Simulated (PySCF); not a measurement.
C4H8Si, SMILES C=C[SiH2]C=C. Coordinates come from a PBE-D3(BJ)/def2-SVP optimisation. Other conformers were not sampled.

Computed equilibrium geometry at PBE-D3(BJ)/def2-SVP (PySCF confirms it by a frequency run) as bond lengths and angles, and its point group (one conformer of several):
point group C2.
Atoms: Si1 C2 C3 C4 C5 H6 H7 H8 H9 H10 H11 H12 H13. Bonds (Å): Si1–C2 1.881, Si1–C4 1.881, Si1–H6 1.508, Si1–H7 1.508, C2–C3 1.348, C2–H8 1.107, C3–H9 1.104, C3–H10 1.104, C4–C5 1.348, C4–H11 1.107, C5–H12 1.104, C5–H13 1.104. Bond angles (°): C2–Si1–C4 111.3, C2–Si1–H6 107.3, C2–Si1–H7 110.7, C4–Si1–H6 110.7, C4–Si1–H7 107.3, H6–Si1–H7 109.5, Si1–C2–C3 123.8, Si1–C2–H8 118.1, C3–C2–H8 118.2, C2–C3–H9 122.2, C2–C3–H10 121.7, H9–C3–H10 116.1, Si1–C4–C5 123.8, Si1–C4–H11 118.1, C5–C4–H11 118.2, C4–C5–H12 122.2, C4–C5–H13 121.7, H12–C5–H13 116.1.
